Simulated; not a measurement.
# Optical spectrum of KSrBiWO6 (F-43m) with electron-hole interaction

How strongly are electron and hole bound in KSrBiWO6 (F-43m), and what does that do to ε₂?

Program: an electronic-structure code. Level of theory: G0W0 and the Bethe-Salpeter equation on PBE, plane waves, PAW. Results are calculated unless marked as measured.

### 1. The structure

The structure is cubic, space group F-43m (No. 216). Conventional cell: a = 8.545 Å, b = 8.545 Å, c = 8.545 Å, α = 90.00°, β = 90.00°, γ = 90.00°. Nearest to K lie 12 O at 3.03 Å. Sr has 12 O at 3.03 Å nearest. Nearest to Bi lie 6 O at 2.34 Å. Nearest to W lie 6 O at 1.94 Å. Nearest to O lie 1 W at 1.94 Å and 1 Bi at 2.34 Å and 2 K at 3.03 Å and 2 Sr at 3.03 Å. Farther neighbours and most contacts between anions are not listed.

The cell is the Materials Project's (PBE, PBE+U or r2SCAN) relaxed one; the ions were relaxed with PBE or PBE+U in the database cell. Spin-orbit coupling is left out unless a step names it.

### 2. G0W0 for the gap opening

G0W0 replaces the xc potential by the self-energy, built once from these orbitals. Only a window of levels is corrected, while the sums run over the empty bands that the input names. This step takes PAW set soft_1 files.

This step: G0W0 on PBE, plane waves, PAW; PAW set soft_1.

File input.yaml:

```yaml
crystal:
  lattice:
    - [0.0, 4.27241772, 4.27241772]
    - [4.27241772, 0.0, 4.27241772]
    - [4.27241772, 4.27241772, 0.0]
  atoms:
    - { symbol: K, position: [0.25, 0.25, 0.25] }
    - { symbol: Sr, position: [0.75, 0.75, 0.75] }
    - { symbol: Bi, position: [0.0, 0.0, 0.0] }
    - { symbol: W, position: [0.5, 0.5, 0.5] }
    - { symbol: O, position: [0.7264775472, 0.2735224528, 0.2735224528] }
    - { symbol: O, position: [0.2735224528, 0.7264775472, 0.7264775472] }
    - { symbol: O, position: [0.7264775472, 0.7264775472, 0.2735224528] }
    - { symbol: O, position: [0.2735224528, 0.2735224528, 0.7264775472] }
    - { symbol: O, position: [0.2735224528, 0.7264775472, 0.2735224528] }
    - { symbol: O, position: [0.7264775472, 0.2735224528, 0.7264775472] }
kpoints:
  mp_grid: { grid: [4, 4, 4] }
hamiltonian:
  xc: pbe
  pseudopotentials: { kind: paw, paw: { folder: soft_1 } }
scf:
  occupations: { method: fixed }
gw:
  n_empty_bands: 855
  ecut_chi: 180.0
  qp_bands: [v3, c3]
  qp_kpoints: band_edges
  screening: { model: contour_deformation }
```

Run with:

```console
$ dft run input.yaml --threads 2 --pin off --max-ram 92160MiB --backend cuda --events-out ev --progress --plain --runs-dir out --devices 1 --max-vram 13GiB
```

Numbers of over 12 decimals in the logs are rounded to 6 here.

What it wrote:

```text
GPUs: using 1 of 1 available (devices: 1).
Engine: dft, x86_64-unknown-linux-gnu
Pseudopotentials: kind: paw
Pseudopotential: K, paw, valence charge 9, recommended cutoff 420 eV (normal), soft_1/K.paw
Pseudopotential: Sr, paw, valence charge 10, recommended cutoff 420 eV (normal), soft_1/Sr.paw
Pseudopotential: Bi, paw, valence charge 15, recommended cutoff 420 eV (normal), soft_1/Bi.paw
Pseudopotential: W, paw, valence charge 14, recommended cutoff 420 eV (normal), soft_1/W.paw
Pseudopotential: O, paw, valence charge 6, recommended cutoff 420 eV (normal), soft_1/O.paw
Functional definition: PBE
  parameter kappa = 0.804
  parameter beta = 0.066725
  exchange = pbe_x(kappa = kappa, mu = beta*pi^2/3)
  correlation = pbe_c(beta = beta)
device memory: the entry about to start is reckoned to put 2.6 GiB on a device that reports 57.5 GiB free (of which the cap on the GPU budget leaves the run 13.0 GiB)
GPU FFT provider: cuFFT
GPU libraries: cuBLAS 13.8.2, cuFFT 12.4.0, cuSOLVER 12.3.4
Crystal: 10 atoms, lattice volume = 155.974 Å³
Basis set: ecut = 420 eV, 3071 PW (Γ)
Bands: 52, of which v1, the nominal top of the filled ones, is band 42 counted from 1 (41 counted from 0)
Symmetry: 24 space group operations
Space group: F-43m (ITA 216), of the structure as read, at distance tolerance 5.4e-5 Å
k-points: 8 of 64 (time reversal used)
Non-local potential: K, projectors of the file, l = 0: 3, l = 1: 2, l = 2: 2
Non-local potential: Sr, projectors of the file, l = 0: 3, l = 1: 2, l = 2: 2
Non-local potential: Bi, projectors of the file, l = 0: 2, l = 1: 2, l = 2: 2, l = 3: 1
[...]
k-point 7: bands = [... 38 lower, 6.9462, 7.2872, 7.3684, 7.6058, 11.0975, 11.1263, 11.6772, 12.4992, ... 6 higher]
--- G₀W₀: contour deformation, 7 samples at zero and on the imaginary axis and 2 off it, 64 q-points, 855 empty bands' worth ---
  eigenvalues of the whole cell's RPA ε∞ on this k-mesh (on a slab, of 1 + 4πα/V) = 5.4224, 5.4224, 5.4224; static W/v taken at q = 0 is 0.184421
  bands read: the sum over 897 bands ends inside a degenerate multiplet in 2 slots, whose members it reads at an even weight; the widest, k=1: bands 897 to 898 (counted from 1) at 1/2 each
  gw.qp_kpoints: band_edges: 8 of 8 stored k-points solved, in 1 pass; an edge of the gap read off the rows below is read off those points alone
    ik  band        ε_KS         Σx   Σc(E_QP)       V_xc       Z   E_QP_lin       E_QP  E_QP is
     0    40      7.6687   -25.7541     4.6205   -20.5984  0.7080     7.1274     7.1335  root
     0    41      7.6687   -25.7541     4.6205   -20.5984  0.7080     7.1274     7.1335  root
     0    42      7.6687   -25.7541     4.6205   -20.5984  0.7080     7.1274     7.1335  root
     0    43     10.9414   -14.7983    -4.4710   -19.8607  0.7603    11.5383    11.5327  root
     0    44     10.9414   -14.7983    -4.4710   -19.8607  0.7603    11.5383    11.5327  root
     0    45     10.9414   -14.7983    -4.4710   -19.8607  0.7603    11.5383    11.5327  root
     1    40      7.4221   -25.3034     4.6161   -20.1260  0.7072     6.8537     6.8609  root
     1    41      7.5589   -25.6103     4.6596   -20.4001  0.7067     7.0016     7.0083  root
[...]
7    42      7.6058   -25.6998     3.2544   -21.9488  0.7389     7.1050     7.1093  root
     7    43     11.0975   -14.9459    -4.5087   -20.0769  0.7573    11.7262    11.7199  root
     7    44     11.1263   -15.2596    -4.4419   -20.3232  0.7549    11.7543    11.7480  root
     7    45     11.6772   -16.7063    -4.7159   -22.1437  0.7358    12.4092    12.3986  root
[key lines of the parts left out:]
SCF converged after 10 iterations
Free energy (F): -31277.451104 eV
Fermi energy:    8.550907 eV
```

Elapsed: 47 s, on 1 × NVIDIA H100 80GB HBM3 (shared by 6 runs) with 2 threads of AMD EPYC 7R13 (Zen 3), shared host; peak memory 2.8 GiB; 66 s of CPU time.

In the SCF lines HF is the Harris–Foulkes energy and dr2 the Hartree energy of the density residual, in eV; the loop may stop once dr2 is under the threshold and the program's other checks hold. Hψ counts applications of the Hamiltonian.

Numbers from this step:

| Property | Result |
| --- | --- |
| bands summed | 897 |
| RPA ε∞ on this mesh (eigenvalues) | 5.422, 5.422, 5.422 |
| plane waves in the screening matrix | 869 |
| q-points in the mesh | 64 |
| G0W0 gap on the mesh | 2.935 eV |
| k of the valence top | 0, 0, -0.5 |
| k of the conduction bottom | 0, 0, -0.5 |
| starting gap on the mesh | 1.987 eV |
| Z at the valence top | 0.7517 |
| Z at the conduction bottom | 0.7760 |
| least direct G0W0 gap on the computed points | 2.935 eV |

The gap on the mesh goes from 1.99 eV to 2.94 eV, a correction of +0.95 eV. Between the two edge states, bare exchange in place of the xc potential would open the gap by 7.84 eV, and correlation takes back 6.89 eV.

The least gap on the mesh changes by +0.949 eV; this is taken as a rigid shift (scissors) of the empty bands in the next step.

### 3. Excitons and spectrum

Optical absorption needs the electron-hole interaction, solved here in a basis of vertical transitions on the mesh. The screening is rebuilt for this mesh, statically, with 253 empty bands and 150 eV, which need not match the G0W0 run that gave the shift.

This step: Bethe-Salpeter equation with static RPA screening on PBE, plane waves, PAW; PAW set soft_1.

input.yaml: that of step 2 with these lines changed.

```diff
@@ -24,6 +24,14 @@
 gw:
-  n_empty_bands: 855
-  ecut_chi: 180.0
-  qp_bands: [v3, c3]
-  qp_kpoints: band_edges
-  screening: { model: contour_deformation }
+  n_empty_bands: 253
+  ecut_chi: 150
+  qp_bands: [v1, c1]
+  qp_kpoints: []
+  bse:
+    transition_bands: [v18, c7]
+    qp_source: scissors
+    spin: both
+    broadening: 0.15
+    e_max: 9
+    de: 0.1
+    n_excitons: 12
+    scissors: 0.949
```

What it wrote:

```text
GPUs: using 1 of 1 available (devices: 1).
[...]
GPU FFT provider: cuFFT
GPU libraries: cuBLAS 13.8.2, cuFFT 12.4.0, cuSOLVER 12.3.4
Crystal: 10 atoms, lattice volume = 155.974 Å³
Basis set: ecut = 420 eV, 3071 PW (Γ)
Bands: 52, of which v1, the nominal top of the filled ones, is band 42 counted from 1 (41 counted from 0)
Symmetry: 24 space group operations
[...]
k-points: 8 of 64 (time reversal used)
[...]
GPU buffer pool allocated for 91125 grid points (all kernels)
[...]
SCF iter   1: F=—  HF=-31281.520705 eV  |F-HF|=—  |Δ(HF+E_count)|=         —  Δρ=7.11e-2  dr2=1.51e1  ethr=3.10e-3  ⟨swp⟩=6.4  Hψ=1601  notcnv=0  defer=40
[...]
SCF iter  10: F=-31277.451104 eV  HF=-31277.451104 eV  |F-HF|=1.71e-9  |Δ(HF+E_count)|=   1.03e-8  Δρ=1.64e-6  dr2=6.81e-9  ethr=1.19e-10  ⟨swp⟩=13.2  Hψ=1794  notcnv=0
SCF 1 converged in 10 iterations: F = -31277.451104 eV  dr2 = 6.81e-9
[...]
NSCF: frozen V_eff on 8 k-points
[...]
G₀W₀ screening: q 1/8
[... further progress lines ...]
BSE kernel: spin channel 1/2
BSE solve: spin channel 1/2
BSE kernel: spin channel 2/2
BSE solve: spin channel 2/2
[...]
SCF converged after 10 iterations
Free energy (F): -31277.451104 eV
[...]
Internal energy: -31277.451104 eV  (E = F + TS)
E sigma→0 (E₀):  -31277.451104 eV
Fermi energy:    8.550907 eV
[...]
--- Band table (eV; the first three rows and the last of 8) ---
  k-point 0: bands = [... 38 lower, 6.7914, 7.6687, 7.6687, 7.6687, 10.9414, 10.9414, 10.9414, 12.5853, ... 6 higher]
  k-point 1: bands = [... 38 lower, 7.4221, 7.4221, 7.5589, 7.8577, 10.7856, 11.0454, 11.0454, 12.5595, ... 6 higher]
  k-point 2: bands = [... 38 lower, 7.0982, 7.0982, 7.4129, 8.5509, 10.5375, 11.0346, 11.0346, 12.5573, ... 6 higher]
  k-point 7: bands = [... 38 lower, 6.9462, 7.2872, 7.3684, 7.6058, 11.0975, 11.1263, 11.6772, 12.4992, ... 6 higher]
--- G₀W₀: static screening alone, 64 q-points, 253 empty bands' worth ---
[...]
no quasiparticle row is asked (gw.qp_kpoints: []): no self-energy is formed
--- BSE, the full Hamiltonian: transition bands 25..49 (1-based), QP source scissors Δ = 0.9490 eV, η = 0.1500 eV ---
  direct gap over the transition bands E_g = 2.9356 eV
  independent-particle ε₂ (isotropic): the first peak in photon energy that reaches 0.5 of the largest value on the photon grid stands at 5.0000 eV
  singlet: D = 8064 transitions (at most N_k N_v N_c = 64·18·7), matrices of 43.39 MB by symmetry, their asymmetry as assembled 8.69e-13
    solver: dense (8064 poles)
    ε₂ (isotropic): the first peak in photon energy that reaches 0.5 of the largest value on the photon grid stands at 4.4000 eV
    lowest excitons Ω (binding E_g − Ω): Ω1 = 2.6155 eV (0.3201 eV) Ω2 = 2.6155 eV (0.3201 eV) Ω3 = 2.6155 eV (0.3201 eV)
  triplet (exchange-off; dark — its exciton energies are the physical product): D = 8064 transitions (at most N_k N_v N_c = 64·18·7), matrices of 43.39 MB by symmetry, their asymmetry as assembled 8.69e-13
    solver: dense (8064 poles)
[...]
```

Elapsed: 34 s, on 1 × NVIDIA H100 80GB HBM3 (shared by 6 runs) with 2 threads; peak memory 2.2 GiB.

bse_excitons_triplet.tsv:

```text
# bse excitons: channel = triplet (dark — its exciton energies are the physical product), n_excitons = 12 (ranked ascending in energy_ev)
# transition_bands = [25, 49] (1-based inclusive; [v18, c7]), kernel dimension D = 8064 (at most N_k N_v N_c = 64 x 18 x 7), memory of the matrices that symmetry leaves = 43389440 bytes
# qp_source = scissors, shift_ev = 0.949000
# broadening_ev = 0.150000
# hamiltonian = full (excitation and de-excitation coupled)
# exchange_cutoff = none
# solver = dense
# direct_gap_ev = 2.935577
# matrix_asymmetry = 8.694447e-13
# rank	energy_ev	weight_ang2	binding_ev
1	2.586273	5.065084e-1	0.349304
2	2.586273	5.065084e-1	0.349304
3	2.586273	5.065084e-1	0.349304
4	2.617038	0.000000e0	0.318540
5	2.941142	0.000000e0	-0.005564
6	2.941142	0.000000e0	-0.005564
7	3.023855	0.000000e0	-0.088278
8	3.023855	0.000000e0	-0.088278
9	3.023855	0.000000e0	-0.088278
10	3.030942	0.000000e0	-0.095364
11	3.066285	4.335747e-1	-0.130708
12	3.066285	4.335747e-1	-0.130708
```

Numbers from this step:

```yaml
rpa_eps_infinity_on_this_mesh_eigenvalues: 5.430, 5.430, 5.430
lowest_singlet_exciton: 2.615 eV
binding_of_the_lowest_state_below_the_direct_gap: 0.3201 eV
first_strong_exciton_over_a_fiftieth_of_the_strongest_listed: 2.615 eV
direct_gap_of_the_transition_levels: 2.936 eV
transitions_in_the_window: 8064
lowest_triplet_exciton: 2.586 eV
triplet_binding: 0.3493 eV
```

The binding is 0.92 times the screened Coulomb term of one mesh cell (0.35 eV), so it is not shown settled.

The lowest singlet stands at 2.615 eV, 0.320 eV under the least direct gap on its mesh.

Singlet. Lines of the exciton spectrum (strongest = 100):

```csv
position (eV),lines merged,label,"weight, relative"
2.615,3,binding 0.320 eV,43
2.619,1,binding 0.316 eV,0.0
3.053,3,0.118 eV above the gap,0.0
3.098,2,0.163 eV above the gap,0.0
3.110,3,0.174 eV above the gap,100
```

Labels count from the least direct gap. A state built on deeper or higher bands can be bound though it lies near or above that gap.

The ε₂ has structure finer than the step of the table below, so its rows give means over 0.5 eV, whole bins alone (the curve runs from 0 to 9 eV). Peaks (eV: height): BSE xx=yy=zz 4.40: 19.5; no interaction, no local fields xx=yy=zz 5.00: 12.9, 5.80: 10.1.

Lorentzian half-width 0.15 eV; transition window only. Limits: finite bands, cutoff and mesh; no spin-orbit coupling; exciton not shown settled in the k mesh. Table of ε₂ by photon energy; means over each step:

```csv
photon energy (eV),BSE xx=yy=zz,"no interaction, no local fields xx=yy=zz"
0.5,0.0271,0.0153
1.0,0.0597,0.0326
1.5,0.108,0.0551
2.0,0.203,0.0900
2.5,0.603,0.176
3.0,1.34,0.462
3.5,2.51,1.06
4.0,9.93,1.14
4.5,14.0,3.51
5.0,5.36,10.6
5.5,4.01,8.51
6.0,2.91,7.70
6.5,2.00,4.94
7.0,1.81,3.09
7.5,1.52,2.42
8.0,1.14,2.02
8.5,0.690,2.13
```

### 4. What came out

```yaml
direct_gap_of_the_transition_levels: 2.936 eV
lowest_singlet_exciton: 2.615 eV (not shown settled in the k mesh)
binding_of_the_lowest_state_below_the_direct_gap: 0.320 eV (not shown settled in the k mesh)
first_strong_exciton_over_a_fiftieth_of_the_strongest_listed: 2.615 eV (not shown settled in the k mesh)
lowest_triplet_exciton: 2.586 eV (not shown settled in the k mesh)
bse_settings: 4×4×4 mesh, bands v18 to c7, scissors 0.949 eV, screening to 150 eV, broadening 0.15 eV
known_limits: not at the basis limit; no spin-orbit coupling
```

What this shows: The lowest singlet lies at 2.615 eV, 0.320 eV below the direct gap of 2.936 eV and is bright. The lowest triplet lies 29 meV below the lowest singlet; electron-hole exchange lifts the singlet. Averaged over the axes and within the window, the tallest peak of ε₂ lies at 5.0 eV without the electron-hole interaction and at 4.4 eV with it (not always the same feature), and its height goes from 13 to 19; the share of the area under ε₂ that lies below the direct gap goes from 1 % (broadening alone) to 3 %. One cell of this mesh carries a screened Coulomb term of about 0.35 eV (Madelung constant of a cube times e² over ε∞ and the supercell's size), and the binding is 0.92 times that, so much of it may be the mesh's own, and it is not shown settled. A rigid shift treats all transitions alike. In the G0W0 table the openings from the upper filled bands to the empty bands at the same k run from +0.95 to +1.35 eV (median +1.16), where the shift is +0.95 eV, so peaks stand off by such differences. Screening is static and electronic alone, with no phonons, and the spectrum holds only transitions inside the band window. Where an edge is built on 6p states of lead, bismuth or thallium, scalar-relativistic gaps usually stand too wide, by a few tenths to over one eV. The many-body steps are scalar-relativistic: spin-orbit coupling is not in them.

[Paths, hosts, dates, memory and timing lines, banners, echoed tables and standing remarks are left out of the program output.]

[Logs are printed without paths, hosts, clocks, repeated set-up lines and the standing remarks that a program may print on its own settings, such as how far it seeks lower states.]

[Runs of the session that timed out or met a known fault of the program may be left out.]

[Cells called generated may have been cut or substituted from an entry of the Crystallography Open Database or the Materials Project.]

[Hosts, paths, dates, database ids (printed as entryN), source tags and the programs' standing remarks are cut or masked in the printed files.]
